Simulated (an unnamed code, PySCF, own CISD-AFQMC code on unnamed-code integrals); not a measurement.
Isomers of CHN. Isolated molecules, 0 K electronic values unless said otherwise. Strings in code marks are SMILES.

Quantity: electronic energy of isomers of CHN relative to `C#N`, in kJ/mol. AFQMC values (own CISD-AFQMC code on the unnamed code integrals) carry a statistical error of up to ±1.29 kJ/mol (one standard error) and the bias of the phaseless constraint.

Level 1: composite: frozen-core CCSD(T) with HF/cc-pVQZ and the correlation energy extrapolated as X^-3 from cc-pVTZ and cc-pVQZ, plus CCSDT(Q) minus CCSD(T) in cc-pVTZ // B3LYP-D3(BJ)/def2-TZVP (unnamed code)
Level 2: frozen-core phaseless AFQMC with a CISD trial state/cc-pVTZ // B3LYP-D3(BJ)/def2-TZVP (own CISD-AFQMC code on the unnamed code integrals)
Level 3: PBE-D3(BJ)/def2-TZVP // B3LYP-D3(BJ)/def2-TZVP (PySCF)
Level 4: HF/STO-3G // B3LYP-D3(BJ)/def2-TZVP (PySCF)

```csv
species,level 2,level 3,level 4
`[C-]#[NH+]`,61.2,63.5,81.2
```

**Question.** What does level 1 give for each?

**Answer.** 
- `[C-]#[NH+]`: 62.3
